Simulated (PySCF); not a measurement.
Gas-phase reaction: 2 SiCl3F + Si + 4 F ⇌ 3 SiCl2F2

Method: PySCF energies (xtb for GFN2) plus ideal-gas RRHO corrections (1 bar). † marks an energy on the PBE0/def2-TZVP geometry and frequencies; other levels use their own. MP2 and CCSD(T) freeze the core. 6-31G* has spherical d functions here. Open shells (unrestricted): Si (multiplicity 3), F (multiplicity 2); the rest are closed-shell singlets. GFN2 has no spin-polarisation term. Spin-orbit splitting is ignored; it lowers the true energy and changes the entropy of Si, F. B3LYP is the form with VWN-RPA correlation. MP2 isn't extrapolated to the basis-set limit. CCSD(T) isn't extrapolated to the basis-set limit.

```json
[
 {"level": "B3LYP/6-31G*", "ΔH°(298 K), kJ": "(withheld)"},
 {"level": "CCSD(T)/def2-TZVPP†", "ΔH°(298 K), kJ": "(withheld)"},
 {"level": "GFN2-xTB", "ΔH°(298 K), kJ": "(withheld)"},
 {"level": "HF/6-31G*", "ΔH°(298 K), kJ": "-1707"},
 {"level": "MP2/def2-SVP†", "ΔH°(298 K), kJ": "-2256"},
 {"level": "MP2/def2-TZVPP†", "ΔH°(298 K), kJ": "(withheld)"},
 {"level": "PBE0/def2-TZVP", "ΔH°(298 K), kJ": "-2298"},
 {"level": "ωB97M-V/def2-TZVP†", "ΔH°(298 K), kJ": "-2354"}
]
```

Task: Fill in the missing entries.

Result: 
- B3LYP/6-31G*, ΔH°(298 K), kJ: -2280
- CCSD(T)/def2-TZVPP†, ΔH°(298 K), kJ: -2304
- GFN2-xTB, ΔH°(298 K), kJ: -2208
- MP2/def2-TZVPP†, ΔH°(298 K), kJ: -2435
